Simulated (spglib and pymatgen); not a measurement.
Space group I-42m (No. 121); a = b = 6.078 Å, c = 11.930 Å, α = β = γ = 90.00°

```
atom  site  symmetry       x       y       z
----  ----  --------  ------  ------  ------
Mn      2a      -42m  0.0000  0.0000  0.0000
Si      2b      -42m  0.0000  0.0000  0.5000
Cu      4d      -4..  0.0000  0.5000  0.2500
Te      8i       ..m  0.2388  0.2388  0.3698
```

**Question.** List the spots of the zero-order Laue zone for the beam along [1 -1 0].

**Answer.** one of each Friedel pair, out to 0.72 1/Å (kinematic intensities, thin crystal, no double diffraction; above 0.5 % of the strongest):

```json
[
 {"hkl": "112", "g (1/Å)": "0.287", "d (Å)": "3.487", "I (%)": "100"},
 {"hkl": "1 1 -2", "g (1/Å)": "0.287", "d (Å)": "3.487", "I (%)": "100"},
 {"hkl": "004", "g (1/Å)": "0.335", "d (Å)": "2.982", "I (%)": "15"},
 {"hkl": "114", "g (1/Å)": "0.408", "d (Å)": "2.450", "I (%)": "0.8"},
 {"hkl": "1 1 -4", "g (1/Å)": "0.408", "d (Å)": "2.450", "I (%)": "0.8"},
 {"hkl": "220", "g (1/Å)": "0.465", "d (Å)": "2.149", "I (%)": "87"},
 {"hkl": "006", "g (1/Å)": "0.503", "d (Å)": "1.988", "I (%)": "0.8"},
 {"hkl": "116", "g (1/Å)": "0.554", "d (Å)": "1.805", "I (%)": "34"},
 {"hkl": "1 1 -6", "g (1/Å)": "0.554", "d (Å)": "1.805", "I (%)": "34"},
 {"hkl": "224", "g (1/Å)": "0.574", "d (Å)": "1.744", "I (%)": "5.3"},
 {"hkl": "2 2 -4", "g (1/Å)": "0.574", "d (Å)": "1.744", "I (%)": "5.3"},
 {"hkl": "008", "g (1/Å)": "0.671", "d (Å)": "1.491", "I (%)": "41"},
 {"hkl": "118", "g (1/Å)": "0.710", "d (Å)": "1.409", "I (%)": "1.1"},
 {"hkl": "1 1 -8", "g (1/Å)": "0.710", "d (Å)": "1.409", "I (%)": "1.1"},
 {"hkl": "332", "g (1/Å)": "0.718", "d (Å)": "1.393", "I (%)": "19"},
 {"hkl": "3 3 -2", "g (1/Å)": "0.718", "d (Å)": "1.393", "I (%)": "19"}
]
```

Structure: Materials Project mp-1025540, relaxed with DFT. (spglib and pymatgen; tolerance 0.01 Å.)
